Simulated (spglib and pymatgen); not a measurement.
```cif
data_C8Co48Mo48
_chemical_formula_sum 'Co48 Mo48 C8'
_space_group_name_H-M_alt 'Fd-3m :1'
_space_group_IT_number 227
_space_group_name_Hall 'F 4d 2 3 -1d'
_cell_length_a 10.86460
_cell_length_b 10.86460
_cell_length_c 10.86460
_cell_angle_alpha 90.000
_cell_angle_beta 90.000
_cell_angle_gamma 90.000
loop_
_atom_site_label
_atom_site_type_symbol
_atom_site_symmetry_multiplicity
_atom_site_Wyckoff_symbol
_atom_site_fract_x
_atom_site_fract_y
_atom_site_fract_z
_atom_site_occupancy
Co1 Co 32 e 0.33262 0.33262 0.33262 1
Co2 Co 16 c 0.12500 0.12500 0.12500 1
Mo1 Mo 48 f 0.00000 0.00000 0.30187 1
C1 C 8 b 0.50000 0.50000 0.50000 1
```

### Question
Compute the powder pattern for neutron radiation (λ = 1.5401 Å).

### Answer
Simulated powder pattern, neutron, λ = 1.5401 Å (kinematic, ideal powder, no thermal factors, coherent scattering alone; the 30 strongest lines at most, above 1 %, up to 2θ = 90°):

```json
[
 {"2θ (°)": "14.10", "d (Å)": "6.273", "I/Imax (%)": "17", "hkl": "(111)"},
 {"2θ (°)": "27.19", "d (Å)": "3.276", "I/Imax (%)": "3.1", "hkl": "(311)"},
 {"2θ (°)": "32.94", "d (Å)": "2.716", "I/Imax (%)": "31", "hkl": "(400)"},
 {"2θ (°)": "35.99", "d (Å)": "2.493", "I/Imax (%)": "7.0", "hkl": "(331)"},
 {"2θ (°)": "40.64", "d (Å)": "2.218", "I/Imax (%)": "18", "hkl": "(422)"},
 {"2θ (°)": "43.22", "d (Å)": "2.091", "I/Imax (%)": "100", "hkl": "(511)+(333)"},
 {"2θ (°)": "47.27", "d (Å)": "1.921", "I/Imax (%)": "52", "hkl": "(440)"},
 {"2θ (°)": "49.58", "d (Å)": "1.836", "I/Imax (%)": "4.2", "hkl": "(531)"},
 {"2θ (°)": "50.33", "d (Å)": "1.811", "I/Imax (%)": "3.4", "hkl": "(442)"},
 {"2θ (°)": "53.26", "d (Å)": "1.718", "I/Imax (%)": "6.3", "hkl": "(620)"},
 {"2θ (°)": "55.39", "d (Å)": "1.657", "I/Imax (%)": "1.4", "hkl": "(533)"},
 {"2θ (°)": "56.09", "d (Å)": "1.638", "I/Imax (%)": "1.8", "hkl": "(622)"},
 {"2θ (°)": "58.82", "d (Å)": "1.568", "I/Imax (%)": "2.6", "hkl": "(444)"},
 {"2θ (°)": "60.82", "d (Å)": "1.521", "I/Imax (%)": "27", "hkl": "(551)+(711)"},
 {"2θ (°)": "64.06", "d (Å)": "1.452", "I/Imax (%)": "5.3", "hkl": "(642)"},
 {"2θ (°)": "65.97", "d (Å)": "1.414", "I/Imax (%)": "18", "hkl": "(553)+(731)"},
 {"2θ (°)": "69.08", "d (Å)": "1.358", "I/Imax (%)": "5.7", "hkl": "(800)"},
 {"2θ (°)": "70.92", "d (Å)": "1.327", "I/Imax (%)": "14", "hkl": "(733)"},
 {"2θ (°)": "73.94", "d (Å)": "1.280", "I/Imax (%)": "70", "hkl": "(660)+(822)"},
 {"2θ (°)": "75.73", "d (Å)": "1.255", "I/Imax (%)": "31", "hkl": "(555)+(751)"},
 {"2θ (°)": "76.32", "d (Å)": "1.246", "I/Imax (%)": "1.1", "hkl": "(662)"},
 {"2θ (°)": "78.68", "d (Å)": "1.215", "I/Imax (%)": "3.9", "hkl": "(840)"},
 {"2θ (°)": "80.44", "d (Å)": "1.193", "I/Imax (%)": "5.3", "hkl": "(911)+(753)"},
 {"2θ (°)": "81.02", "d (Å)": "1.185", "I/Imax (%)": "3.3", "hkl": "(842)"},
 {"2θ (°)": "83.35", "d (Å)": "1.158", "I/Imax (%)": "9.3", "hkl": "(664)"},
 {"2θ (°)": "85.08", "d (Å)": "1.139", "I/Imax (%)": "4.7", "hkl": "(931)"},
 {"2θ (°)": "87.97", "d (Å)": "1.109", "I/Imax (%)": "1.3", "hkl": "(844)"},
 {"2θ (°)": "89.69", "d (Å)": "1.092", "I/Imax (%)": "33", "hkl": "(755)+(933)"}
]
```

The structure is the DFT-relaxed one (GGA, GGA+U or r2SCAN) of Materials Project entry mp-1193869. By spglib and pymatgen, symprec 0.01 Å.
